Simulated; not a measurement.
H2ClFS2Si, singlet, geometry from GFN2-xTB, with bond 7-4 at 2.4 times its length; CASSCF(4,5)/STO-3G run with an electronic-structure code.

Here is a job for the program.
Input for the program:
```yaml
crystal:
  periodic: [false, false, false]
  atoms:
    - {symbol: F, position_ang: [0.19926342, -0.73521160, -1.65153215]}
    - {symbol: Si, position_ang: [-0.00808738, -0.12932961, -0.17979150]}
    - {symbol: S, position_ang: [-0.92506199, 1.76500518, -0.59239599]}
    - {symbol: S, position_ang: [1.93288925, 0.04844367, 0.71529475]}
    - {symbol: Cl, position_ang: [-1.13334528, -1.38522737, 0.88239552]}
    - {symbol: H, position_ang: [-0.99374705, 2.17249407, 0.66809774]}
    - {symbol: H, position_ang: [3.18651447, 1.82507996, -1.61180856]}
basis:
  gaussian:
    orbitals: STO-3G
hamiltonian:
  xc: hf
magnetization: {spin_polarized: false}
correlation: {active_space: {window: {electrons: 4, orbitals: 5}}}
```

The log (banner, timings and long lists left out):

```
Functional definition: HF
482 factors; integrals over basis functions are off by at most 2.1e-5 eV
mean field evaluation 1: about -44224.9593 eV, gradient 3.3e1 eV
mean field evaluation 2: about -44225.0138 eV, gradient 3.3e1 eV
mean field evaluation 4: about -44230.1646 eV, gradient 1.6e1 eV
mean field evaluation 8: about -44232.3538 eV, gradient 5.5e-2 eV
mean field evaluation 16: about -44231.4709 eV, gradient 7.0e0 eV
mean field evaluation 32: about -44231.6756 eV, gradient 7.2e0 eV
mean field -44232.35092708 eV, -1625.5089148059 hartree, gradient 9.5e-7 eV, S^2 0.000000; 3 other end points of the search recorded, 0 dependent functions left out
reference -44232.35092708 eV, -1625.5089148059 hartree; 37, 37 occupied and 6, 6 virtual orbitals, 482 factors
state -44238.66353003 eV, -1625.7408986855 hartree
2 active orbitals were swapped for others, from the solution at -44238.56365298 eV, -1625.7372282716 hartree to that at -44238.66353003 eV, -1625.7408986855 hartree; typed "places" are swapped only where nearly empty or full, and so, without "given_window_search", are "orbital_numbers", "shells" and a window whose orbitals a file names under [Active]
Total energy: -44238.66353003 eV, -1625.7408986855 hartree
```
